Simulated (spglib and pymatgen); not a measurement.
**HfMoP: one structure**

```
CELL_PARAMETERS angstrom
      6.89716     0.00000     0.00000
     -3.44858     5.97312     0.00000
      0.00000     0.00000     3.40104
ATOMIC_POSITIONS crystal
  Hf 0.00000 0.59681 0.50000
  Hf 0.59681 0.00000 0.50000
  Hf 0.40319 0.40319 0.50000
  Mo 0.25298 0.00000 0.00000
  Mo 0.74702 0.74702 0.00000
  Mo 0.00000 0.25298 0.00000
  P  0.66667 0.33333 0.00000
  P  0.33333 0.66667 0.00000
  P  0.00000 0.00000 0.50000
```

**Question.** Give it as an XYZ file.

**Answer.** 
```xyz
9
Lattice="6.8972 0.0000 0.0000 -3.4486 5.9731 0.0000 0.0000 0.0000 3.4010" Properties=species:S:1:pos:R:3 pbc="T T T"
Hf    -2.0581     3.5648     1.7005
Hf     4.1163     0.0000     1.7005
Hf     1.3904     2.4083     1.7005
Mo     1.7448     0.0000     0.0000
Mo     2.5762     4.4620     0.0000
Mo    -0.8724     1.5111     0.0000
P      3.4486     1.9910     0.0000
P      0.0000     3.9821     0.0000
P      0.0000     0.0000     1.7005
```

Coordinates from mp-7032 of the Materials Project (computed, not measured). Worked out with spglib and pymatgen to 0.01 Å.
